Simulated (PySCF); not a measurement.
Gas-phase reaction: P₂ + 2 SiH₄ + H₂ = 2 H₃SiPH₂

Energies from PySCF (xtb for GFN2), thermal terms from the rigid-rotor harmonic-oscillator model, ideal gas at 1 bar. † marks an energy on the PBE0/def2-TZVP geometry and frequencies; other levels use their own. CCSD(T) freezes the core. 6-31G* has spherical d functions here. All species are closed-shell singlets. CCSD(T) isn't extrapolated to the basis-set limit.

| level | ΔH°(298 K), kJ |
|---|---|
| CCSD(T)/def2-SVP† | (withheld) |
| GFN2-xTB | (withheld) |
| HF/6-31G* | -158 |
| PBE0/def2-TZVP | -193 |
| LDA/def2-TZVP† | -231 |

What belongs in the gaps?


- CCSD(T)/def2-SVP†, ΔH°(298 K), kJ: -116
- GFN2-xTB, ΔH°(298 K), kJ: -137
